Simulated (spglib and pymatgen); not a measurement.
YbAl$_{2}$Ni in Cmcm

Space group Cmcm (No. 63); a = 4.102 Å, b = 9.812 Å, c = 7.136 Å, α = β = γ = 90.00°

```tsv
atom	site	symmetry	x	y	z
Yb	4c	m2m	0.0000	0.4465	0.2500
Al	8f	m..	0.0000	0.1631	0.0570
Ni	4c	m2m	0.0000	0.7199	0.2500
```

**Question.** Do the factor-group analysis of the Γ-point phonons.

**Answer.** Point group mmm, 8 atoms in the primitive cell, 24 modes. Γ = 4Ag + 3B1g + B2g + 4B3g + Au + 4B1u + 4B2u + 3B3u. Acoustic: B1u + B2u + B3u. IR active: 3B1u + 3B2u + 2B3u. Raman active: 4Ag + 3B1g + B2g + 4B3g. Silent: Au. (Labels as in phonopy's character tables, standard setting.)

Coordinates from mp-12782 of the Materials Project (computed, not measured). Analysis: spglib and pymatgen, 0.01 Å.
